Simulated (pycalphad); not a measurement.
Computed with pycalphad from the COST 507 light-alloy database (1999), at 1 atm. These are 1990s assessments: newer ones move some temperatures and phases. Amounts are mole fractions of atoms.

**Question.** Give the equilibrium state of Zn-0.78Mg (at.%) at 550 K.

**Answer.** 
```
T = 550.00 K, P = 101325 Pa, N = 1 mol of atoms
G = -25324 J/mol, H = 6433 J/mol, S = 57.74 J/(mol K)  (SER reference)
chemical potentials (J/mol): Zn -25114, Mg -51972
phase             fraction      x(Zn)      x(Mg)
HCP_ZN              0.9550     0.9991    0.00092
MG2ZN11             0.0450     0.8462     0.1538
```

**Question.** Give the equilibrium state of Zn-0.78Mg (at.%) at 670 K.

**Answer.** 
```
T = 670.00 K, P = 101325 Pa, N = 1 mol of atoms
G = -32646 J/mol, H = 11303 J/mol, S = 65.60 J/(mol K)  (SER reference)
chemical potentials (J/mol): Zn -32401, Mg -63796
phase             fraction      x(Zn)      x(Mg)
HCP_ZN              0.8056     0.9988     0.0012
LIQUID              0.1944     0.9647     0.0353
```

Database names, with the compositions (at.%) that they take in these runs: MG2ZN11: Zn 85 Mg 15. HCP_ZN is hcp (Zn).
